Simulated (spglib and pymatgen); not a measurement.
RbBi3F10: a form to analyse

Space group Fm-3m (No. 225); a = b = c = 11.9867 Å, α = β = γ = 90.00°

```csv
atom,site,symmetry,x,y,z
Rb,8c,-43m,0.2500,0.2500,0.2500
Bi,24e,4m.m,0.0000,0.0000,0.2403
F,48i,m.m2,0.1649,0.1649,0.5000
F,32f,.3m,0.1133,0.1133,0.1133
```

Primitive lattice vectors (Å):
```
0.0000  5.9934  5.9934
5.9934  0.0000  5.9934
5.9934  5.9934  0.0000
```

Problem. Give the reciprocal lattice vectors (with 2π) and the volume of the Brillouin zone.

Solution. rows in 1/Å:
```
-0.5242   0.5242   0.5242
 0.5242  -0.5242   0.5242
 0.5242   0.5242  -0.5242
```

Zone volume 0.5761 Å⁻³.

Problem. Reduce the Γ-centred 5×5×5 Monkhorst–Pack mesh by symmetry and time reversal: how many points are left?

Solution. 10 of 125.

Coordinates from mp-1209295 of the Materials Project (computed, not measured). Analysis: spglib and pymatgen, 0.01 Å.
